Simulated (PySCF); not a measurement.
Gas-phase reaction: 2 NbOCl3 + 4 ClO → 2 NbCl5 + 3 O2

Computed with PySCF (xtb for GFN2) and rigid-rotor harmonic-oscillator thermochemistry at 1 bar. † marks an energy on the PBE0/def2-TZVP geometry and frequencies; other levels use their own. Open shells (unrestricted): ClO (multiplicity 2, electronic degeneracy 4), O2 (multiplicity 3); the rest are closed-shell singlets. GFN2 has no spin-polarisation term. Spin-orbit splitting is ignored; it lowers the true energy and changes the entropy of ClO. B3LYP is the form with VWN-RPA correlation. Nb: scalar-relativistic def2 core potential, no spin-orbit coupling. The harmonic model lacks anharmonicity and excited electronic states, which grow with temperature; levels with a mode under 35 cm⁻¹ are left out. Soft modes under 120 cm⁻¹ make the harmonic entropy rough for NbOCl3, NbCl5.

| level | ΔE electronic, kJ | ΔH°(298 K), kJ | ΔS°(298 K), J/K | ΔG°(800 K), kJ |
|---|---|---|---|---|
| B3LYP/def2-TZVP† | -319 | -309 | -200 | -153 |
| BLYP/def2-TZVP† | -287 | -278 | -200 | -122 |
| GFN2-xTB | -141 | -132 | -183 | 9 |
| PBE/def2-SVP | -517 | -507 | -202 | -350 |
| PBE0/def2-QZVP† | -362 | -353 | -200 | -197 |
| PBE0/def2-SVP† | -544 | -534 | -200 | -378 |
| LDA/def2-TZVP† | -416 | -406 | -200 | -250 |
| ωB97X-V/def2-TZVP† | -360 | -350 | -200 | -194 |
ΔH° is lowest at PBE0/def2-SVP† and highest at GFN2-xTB. No reference value is set beside these.
